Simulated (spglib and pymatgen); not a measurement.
Simulated powder pattern, Co Kα, λ = 1.79026 Å (kinematic, ideal powder, no thermal factors, no anomalous dispersion; the 14 strongest lines at most, above 1 %, up to 2θ = 90°):

```csv
2θ (°),I/Imax (%)
21.71,58
35.67,47
38.08,88
42.14,55
44.26,12
47.90,49
58.09,100
59.78,43
62.77,47
67.25,16
68.82,29
71.30,28
81.46,7.5
87.89,16
```

Task: Pick the candidate that matches the pattern.
A) TiS2, C2/m (No. 12), a = 5.9357 Å, b = 3.4270 Å, c = 11.2459 Å, α = γ = 90.00°, β = 95.54°
B) NiS, R3m, hexagonal axes (No. 160), a = b = 9.5043 Å, c = 3.1266 Å, α = β = 90.00°, γ = 120.00°
C) CdS, F-43m (No. 216), a = b = c = 5.8859 Å, α = β = γ = 90.00°
D) TaS2, R3m, hexagonal axes (No. 160), a = b = 3.3376 Å, c = 18.9852 Å, α = β = 90.00°, γ = 120.00°

Result: B, NiS, R3m, hexagonal axes (No. 160), a = b = 9.5043 Å, c = 3.1266 Å, α = β = 90.00°, γ = 120.00°

Other candidates: TaS2, DFT-relaxed, Materials Project mp-10014; CdS, DFT-relaxed, Materials Project mp-2469; TiS2, DFT-relaxed, Materials Project mp-1062030.

The structure is the DFT-relaxed one (GGA, GGA+U or r2SCAN) of Materials Project entry mp-1547. (spglib and pymatgen; tolerance 0.01 Å.)
